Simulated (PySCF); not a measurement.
Gas-phase reaction: 3 (CH₃)₂SiH₂ + H₃SiCCH → 4 CH₃ + 4 CH₃SiH

Energies from PySCF, thermal terms from the rigid-rotor harmonic-oscillator model, ideal gas at 1 bar. † marks an energy on the PBE0/def2-TZVP geometry and frequencies; other levels use their own. Open shells (unrestricted): CH₃ (multiplicity 2); the rest are closed-shell singlets. CH₃SiH: computed as isolated molecules; such fragments, hydroxides, amides, oligomers or adducts are transient or little studied in the gas.

r2SCAN/def2-TZVP† gives ΔH°(298 K) = 1427 kJ.

**Question.** What do PBE0/def2-QZVP†, BLYP/def2-TZVP†, PBE0/def2-TZVP give?

**Answer.** PBE0/def2-QZVP†: 1418 kJ; BLYP/def2-TZVP†: 1321 kJ; PBE0/def2-TZVP: 1419 kJ. For scale, ΔH°(298 K) is 1427 kJ at this level, 1436 kJ at ωB97M-V/def2-TZVP†, and runs from 1129 to 1621 kJ over the 20 levels computed.
